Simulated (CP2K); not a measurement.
# Core excitations of pyrrole, part 2 of 3

Where do the core excitations of pyrrole lie (C K edge), and which settings decide that?

CP2K 2026.2; core excitations of pyrrole by linear-response TDDFT with core-valence separation.

So far. Step 2 (Geometry): The optimisation converged. Bond lengths (Å): C1–C2 1.426, C1–C5 1.384, C2–C3 1.384, C3–N4 1.378, N4–C5 1.378, C–H 1.084, N–H 1.012. Step 4 (GW2X correction, C K edge): Against PBEh(45%) in aug-cc-pVDZ, the leading lines move by +5.82 eV (C1, to 288.07) and +5.68 eV (C3, to 288.35).

### Step 5. Another functional, C K edge

Level of this step: core excitations by linear-response TDDFT with core-valence separation, all-electron GAPW, PBE0 (CP2K).

Changed: functional from PBEh(45%) to PBE0.

The input, run.inp:

```
&GLOBAL
  PROJECT mol
  RUN_TYPE ENERGY
  PRINT_LEVEL LOW
  PREFERRED_DIAG_LIBRARY SCALAPACK
&END GLOBAL
&FORCE_EVAL
  &DFT
    BASIS_SET_FILE_NAME EMSL_BASIS_SETS
    POTENTIAL_FILE_NAME POTENTIAL
    AUTO_BASIS RI_XAS MEDIUM
    CHARGE 0
    &MGRID
      CUTOFF 300
      REL_CUTOFF 50
      NGRIDS 5
    &END MGRID
    &QS
      METHOD GAPW
    &END QS
    &POISSON
      PERIODIC NONE
      PSOLVER WAVELET
    &END POISSON
    &SCF
      SCF_GUESS ATOMIC
      EPS_SCF 1.0E-07
      MAX_SCF 60
    &END SCF
    &XC
      &XC_FUNCTIONAL
        &HYB_GGA_XC_PBEH
        &END HYB_GGA_XC_PBEH
      &END XC_FUNCTIONAL
      &HF
        FRACTION 0.25
        &MEMORY
          MAX_MEMORY 6000
        &END MEMORY
      &END HF
    &END XC
    &XAS_TDP
      &DONOR_STATES
        DEFINE_EXCITED BY_INDEX
        ATOM_LIST 1 3
        STATE_TYPES 1s 1s
        N_SEARCH 5
        LOCALIZE
      &END DONOR_STATES
      TAMM_DANCOFF T
      N_EXCITED 30
      GRID C 150 200
      &KERNEL
        RI_REGION 3
        &XC_FUNCTIONAL
          &HYB_GGA_XC_PBEH
          &END HYB_GGA_XC_PBEH
        &END XC_FUNCTIONAL
        &EXACT_EXCHANGE
          FRACTION 0.25
        &END EXACT_EXCHANGE
      &END KERNEL
    &END XAS_TDP
    &LOCALIZE
    &END LOCALIZE
  &END DFT
  &SUBSYS
    &CELL
      ABC 13 13 13
      PERIODIC NONE
    &END CELL
    &TOPOLOGY
      &CENTER_COORDINATES
      &END CENTER_COORDINATES
    &END TOPOLOGY
    &COORD
      C    -0.007275   -1.118229    0.435563
      C    -1.148886   -0.325527    0.118657
      C    -0.692377    0.893290   -0.353260
      N     0.684763    0.854342   -0.332190
      C     1.116965   -0.363419    0.147755
      H    -0.005592   -2.129200    0.828340
      H    -2.189299   -0.613909    0.221669
      H    -1.222894    1.773121   -0.697724
      H     1.291164    1.613992   -0.614391
      H     2.173430   -0.584459    0.245581
    &END COORD
    &KIND C
      BASIS_SET aug-cc-pVDZ
      POTENTIAL ALL
    &END KIND
    &KIND N
      BASIS_SET aug-cc-pVDZ
      POTENTIAL ALL
    &END KIND
    &KIND H
      BASIS_SET aug-cc-pVDZ
      POTENTIAL ALL
    &END KIND
  &END SUBSYS
&END FORCE_EVAL
```

Started as:

```bash
$ OMP_NUM_THREADS=4 cp2k.psmp -i run.inp -o run.out
```

Numbers of over 12 decimals in the logs are rounded to 6 here.

Log:

```text
 [... SCF ...]
 Total energy:                                              -209.950683
 [...]
  # Start of calculations for donor state of type 1s for atom   1 of kind C
    The following localized MO(s) have been associated with the donor state(s)
    based on the overlap with the components of a minimal STO basis:
                                             Spin   MO index     overlap(sum)
                                                1          4          0.97779
[...]
Mulliken population analysis retricted to the associated MO(s) yields:
                                                  Spin  MO index     charge
                                                     1         2      0.984
    Calculations done:
    First singlet XAS excitation energy (eV):                277.152610
  !===========================================================================!
  !     End of TDDFPT driven X-rays absorption spectroscopy calculations      !
  !===========================================================================!
 ENERGY| Total FORCE_EVAL ( QS ) energy [hartree]           -209.950683
```

It took 42 s on 4 threads of Arm Neoverse V1, shared host; peak memory 1.8 GiB.

Against PBEh(45%) in aug-cc-pVDZ, the leading lines move by -5.64 eV (C1, to 276.61) and -5.52 eV (C3, to 277.15); the strength of C1's goes from 0.0493 to 0.0306. The next line of C1 over the strength cut lies 0.91 eV higher, against 1.56.

### Step 6. GW2X on another functional, C K edge

Changed: functional from PBEh(45%) to PBE0 and GW2X switched on. The orbitals of the earlier run with this functional and basis are copied in, so most of the SCF is skipped.

The input, run.inp:

```
&GLOBAL
  PROJECT mol
  RUN_TYPE ENERGY
  PRINT_LEVEL LOW
  PREFERRED_DIAG_LIBRARY SCALAPACK
&END GLOBAL
&FORCE_EVAL
  &DFT
    BASIS_SET_FILE_NAME EMSL_BASIS_SETS
    POTENTIAL_FILE_NAME POTENTIAL
    AUTO_BASIS RI_XAS MEDIUM
    CHARGE 0
    &MGRID
      CUTOFF 300
      REL_CUTOFF 50
      NGRIDS 5
    &END MGRID
    &QS
      METHOD GAPW
    &END QS
    &POISSON
      PERIODIC NONE
      PSOLVER WAVELET
    &END POISSON
    &SCF
      SCF_GUESS RESTART
      EPS_SCF 1.0E-07
      MAX_SCF 60
    &END SCF
    &XC
      &XC_FUNCTIONAL
        &HYB_GGA_XC_PBEH
        &END HYB_GGA_XC_PBEH
      &END XC_FUNCTIONAL
      &HF
        FRACTION 0.25
        &MEMORY
          MAX_MEMORY 6000
        &END MEMORY
      &END HF
    &END XC
    &XAS_TDP
      &DONOR_STATES
        DEFINE_EXCITED BY_INDEX
        ATOM_LIST 1 3
        STATE_TYPES 1s 1s
        N_SEARCH 5
        LOCALIZE
      &END DONOR_STATES
      TAMM_DANCOFF T
      N_EXCITED 30
      GRID C 150 200
      &KERNEL
        RI_REGION 3
        &XC_FUNCTIONAL
          &HYB_GGA_XC_PBEH
          &END HYB_GGA_XC_PBEH
        &END XC_FUNCTIONAL
        &EXACT_EXCHANGE
          FRACTION 0.25
        &END EXACT_EXCHANGE
      &END KERNEL
      &GW2X
      &END GW2X
    &END XAS_TDP
    &LOCALIZE
    &END LOCALIZE
  &END DFT
  &SUBSYS
    &CELL
      ABC 13 13 13
      PERIODIC NONE
    &END CELL
    &TOPOLOGY
      &CENTER_COORDINATES
      &END CENTER_COORDINATES
    &END TOPOLOGY
    &COORD
      C    -0.007275   -1.118229    0.435563
      C    -1.148886   -0.325527    0.118657
      C    -0.692377    0.893290   -0.353260
      N     0.684763    0.854342   -0.332190
      C     1.116965   -0.363419    0.147755
      H    -0.005592   -2.129200    0.828340
      H    -2.189299   -0.613909    0.221669
      H    -1.222894    1.773121   -0.697724
      H     1.291164    1.613992   -0.614391
      H     2.173430   -0.584459    0.245581
    &END COORD
    &KIND C
      BASIS_SET aug-cc-pVDZ
      POTENTIAL ALL
    &END KIND
    &KIND N
      BASIS_SET aug-cc-pVDZ
      POTENTIAL ALL
    &END KIND
    &KIND H
      BASIS_SET aug-cc-pVDZ
      POTENTIAL ALL
    &END KIND
  &END SUBSYS
&END FORCE_EVAL
```

Log:

```text
 [... SCF ...]
 Total energy:                                              -209.950683
 [...]
  # Start of calculations for donor state of type 1s for atom   1 of kind C
    The following localized MO(s) have been associated with the donor state(s)
    based on the overlap with the components of a minimal STO basis:
                                             Spin   MO index     overlap(sum)
                                                1          4          0.97779
[...]
4                        0.000006
      Final GW2X shift for this donor MO (eV):  12.884361
    Calculations done:
    First singlet XAS excitation energy (eV):                290.036970
    Ionization potentials for XPS (GW2X):                    291.905105
  !===========================================================================!
  !     End of TDDFPT driven X-rays absorption spectroscopy calculations      !
  !===========================================================================!
 ENERGY| Total FORCE_EVAL ( QS ) energy [hartree]           -208.817913
```

Wall time 17 s (4 threads); peak memory 1.8 GiB; 44 s of CPU time.

The closing ENERGY line (-208.818 Ha) differs from the SCF total energy (-209.951 Ha); it is printed after the GW2X step and isn't used here.

Against PBEh(45%) in aug-cc-pVDZ, the leading lines move by +7.42 eV (C1, to 289.67) and +7.37 eV (C3, to 290.04). The next line of C1 over the strength cut lies 0.92 eV higher, against 1.56.

| atom | GW2X shift (eV) | core ionisation energy (eV) | leading line (eV) | term value (eV) |
| --- | --- | --- | --- | --- |
| C1 | 13.06 | 291.12 | 289.67 | 1.45 |
| C3 | 12.88 | 291.91 | 290.04 | 1.87 |

### Step 7. Another basis, C K edge

Changed: basis from aug-cc-pVDZ to aug-pc-1.

The input, run.inp:

```
&GLOBAL
  PROJECT mol
  RUN_TYPE ENERGY
  PRINT_LEVEL LOW
  PREFERRED_DIAG_LIBRARY SCALAPACK
&END GLOBAL
&FORCE_EVAL
  &DFT
    BASIS_SET_FILE_NAME EMSL_BASIS_SETS
    POTENTIAL_FILE_NAME POTENTIAL
    AUTO_BASIS RI_XAS MEDIUM
    CHARGE 0
    &MGRID
      CUTOFF 300
      REL_CUTOFF 50
      NGRIDS 5
    &END MGRID
    &QS
      METHOD GAPW
    &END QS
    &POISSON
      PERIODIC NONE
      PSOLVER WAVELET
    &END POISSON
    &SCF
      SCF_GUESS ATOMIC
      EPS_SCF 1.0E-07
      MAX_SCF 60
    &END SCF
    &XC
      &XC_FUNCTIONAL
        &HYB_GGA_XC_PBEH
          _BETA 0.45
        &END HYB_GGA_XC_PBEH
      &END XC_FUNCTIONAL
      &HF
        FRACTION 0.45
        &MEMORY
          MAX_MEMORY 6000
        &END MEMORY
      &END HF
    &END XC
    &XAS_TDP
      &DONOR_STATES
        DEFINE_EXCITED BY_INDEX
        ATOM_LIST 1 3
        STATE_TYPES 1s 1s
        N_SEARCH 5
        LOCALIZE
      &END DONOR_STATES
      TAMM_DANCOFF T
      N_EXCITED 30
      GRID C 150 200
      &KERNEL
        RI_REGION 3
        &XC_FUNCTIONAL
          &HYB_GGA_XC_PBEH
            _BETA 0.45
          &END HYB_GGA_XC_PBEH
        &END XC_FUNCTIONAL
        &EXACT_EXCHANGE
          FRACTION 0.45
        &END EXACT_EXCHANGE
      &END KERNEL
    &END XAS_TDP
    &LOCALIZE
    &END LOCALIZE
  &END DFT
  &SUBSYS
    &CELL
      ABC 13 13 13
      PERIODIC NONE
    &END CELL
    &TOPOLOGY
      &CENTER_COORDINATES
      &END CENTER_COORDINATES
    &END TOPOLOGY
    &COORD
      C    -0.007275   -1.118229    0.435563
      C    -1.148886   -0.325527    0.118657
      C    -0.692377    0.893290   -0.353260
      N     0.684763    0.854342   -0.332190
      C     1.116965   -0.363419    0.147755
      H    -0.005592   -2.129200    0.828340
      H    -2.189299   -0.613909    0.221669
      H    -1.222894    1.773121   -0.697724
      H     1.291164    1.613992   -0.614391
      H     2.173430   -0.584459    0.245581
    &END COORD
    &KIND C
      BASIS_SET aug-pc-1
      POTENTIAL ALL
    &END KIND
    &KIND N
      BASIS_SET aug-pc-1
      POTENTIAL ALL
    &END KIND
    &KIND H
      BASIS_SET aug-pc-1
      POTENTIAL ALL
    &END KIND
  &END SUBSYS
&END FORCE_EVAL
```

Log:

```text
 [... SCF ...]
 Total energy:                                              -209.907348
 [...]
  # Start of calculations for donor state of type 1s for atom   1 of kind C
    The following localized MO(s) have been associated with the donor state(s)
    based on the overlap with the components of a minimal STO basis:
                                             Spin   MO index     overlap(sum)
                                                1          4          0.98898
[...]
Mulliken population analysis retricted to the associated MO(s) yields:
                                                  Spin  MO index     charge
                                                     1         2      0.992
    Calculations done:
    First singlet XAS excitation energy (eV):                282.404944
  !===========================================================================!
  !     End of TDDFPT driven X-rays absorption spectroscopy calculations      !
  !===========================================================================!
 ENERGY| Total FORCE_EVAL ( QS ) energy [hartree]           -209.907348
```

It took 46 s on 4 threads; peak memory 1.8 GiB.

Against PBEh(45%) in aug-cc-pVDZ, the leading lines move by -0.27 eV (C1, to 281.98) and -0.27 eV (C3, to 282.40); the strength of C1's goes from 0.0493 to 0.0518.

| atom | energy (eV) | states | strength, one atom |
| --- | --- | --- | --- |
| C1 (bonded to 2 C and H), 2 alike | 281.98 | 1 | 0.0518 |
|  | 283.52 | 1 | 0.0063 |
|  | 283.99 | 1 | 0.0042 |
|  | 284.07 | 1 | 0.0032 |
| C3 (bonded to C, N and H), 2 alike | 282.40 | 1 | 0.0546 |
|  | 284.16 | 1 | 0.0098 |
|  | 285.05 | 1 | 0.0028 |
|  | 285.63 | 1 | 0.0037 |

### Step 8. Full TDDFT, C K edge

Changed: the Tamm–Dancoff approximation dropped. The orbitals of the earlier run with this functional and basis are copied in, so most of the SCF is skipped.

The input, run.inp:

```
&GLOBAL
  PROJECT mol
  RUN_TYPE ENERGY
  PRINT_LEVEL LOW
  PREFERRED_DIAG_LIBRARY SCALAPACK
&END GLOBAL
&FORCE_EVAL
  &DFT
    BASIS_SET_FILE_NAME EMSL_BASIS_SETS
    POTENTIAL_FILE_NAME POTENTIAL
    AUTO_BASIS RI_XAS MEDIUM
    CHARGE 0
    &MGRID
      CUTOFF 300
      REL_CUTOFF 50
      NGRIDS 5
    &END MGRID
    &QS
      METHOD GAPW
    &END QS
    &POISSON
      PERIODIC NONE
      PSOLVER WAVELET
    &END POISSON
    &SCF
      SCF_GUESS RESTART
      EPS_SCF 1.0E-07
      MAX_SCF 60
    &END SCF
    &XC
      &XC_FUNCTIONAL
        &HYB_GGA_XC_PBEH
          _BETA 0.45
        &END HYB_GGA_XC_PBEH
      &END XC_FUNCTIONAL
      &HF
        FRACTION 0.45
        &MEMORY
          MAX_MEMORY 6000
        &END MEMORY
      &END HF
    &END XC
    &XAS_TDP
      &DONOR_STATES
        DEFINE_EXCITED BY_INDEX
        ATOM_LIST 1 3
        STATE_TYPES 1s 1s
        N_SEARCH 5
        LOCALIZE
      &END DONOR_STATES
      TAMM_DANCOFF F
      N_EXCITED 30
      GRID C 150 200
      &KERNEL
        RI_REGION 3
        &XC_FUNCTIONAL
          &HYB_GGA_XC_PBEH
            _BETA 0.45
          &END HYB_GGA_XC_PBEH
        &END XC_FUNCTIONAL
        &EXACT_EXCHANGE
          FRACTION 0.45
        &END EXACT_EXCHANGE
      &END KERNEL
    &END XAS_TDP
    &LOCALIZE
    &END LOCALIZE
  &END DFT
  &SUBSYS
    &CELL
      ABC 13 13 13
      PERIODIC NONE
    &END CELL
    &TOPOLOGY
      &CENTER_COORDINATES
      &END CENTER_COORDINATES
    &END TOPOLOGY
    &COORD
      C    -0.007275   -1.118229    0.435563
      C    -1.148886   -0.325527    0.118657
      C    -0.692377    0.893290   -0.353260
      N     0.684763    0.854342   -0.332190
      C     1.116965   -0.363419    0.147755
      H    -0.005592   -2.129200    0.828340
      H    -2.189299   -0.613909    0.221669
      H    -1.222894    1.773121   -0.697724
      H     1.291164    1.613992   -0.614391
      H     2.173430   -0.584459    0.245581
    &END COORD
    &KIND C
      BASIS_SET aug-cc-pVDZ
      POTENTIAL ALL
    &END KIND
    &KIND N
      BASIS_SET aug-cc-pVDZ
      POTENTIAL ALL
    &END KIND
    &KIND H
      BASIS_SET aug-cc-pVDZ
      POTENTIAL ALL
    &END KIND
  &END SUBSYS
&END FORCE_EVAL
```

Log:

```text
 [... SCF ...]
 Total energy:                                              -209.968984
 [...]
  # Start of calculations for donor state of type 1s for atom   1 of kind C
    The following localized MO(s) have been associated with the donor state(s)
    based on the overlap with the components of a minimal STO basis:
                                             Spin   MO index     overlap(sum)
                                                1          4          0.98155
[...]
Mulliken population analysis retricted to the associated MO(s) yields:
                                                  Spin  MO index     charge
                                                     1         2      0.987
    Calculations done:
    First singlet XAS excitation energy (eV):                282.671078
  !===========================================================================!
  !     End of TDDFPT driven X-rays absorption spectroscopy calculations      !
  !===========================================================================!
 ENERGY| Total FORCE_EVAL ( QS ) energy [hartree]           -209.968984
```

The job ended after 16 s (4 threads; peak memory 1.8 GiB).

Against PBEh(45%) in aug-cc-pVDZ, the leading lines stay where they were.

(Continued in part 3 of 3.)

[Banner, clock and machine lines of the logs are left out without a mark of their own.]

[Logs are printed without paths, hosts, clocks, repeated set-up lines and the standing remarks that a program may print on its own settings, such as how far it seeks lower states.]

[Hosts, paths, dates, database ids (printed as entryN), source tags and the programs' standing remarks are cut or masked in the printed files.]
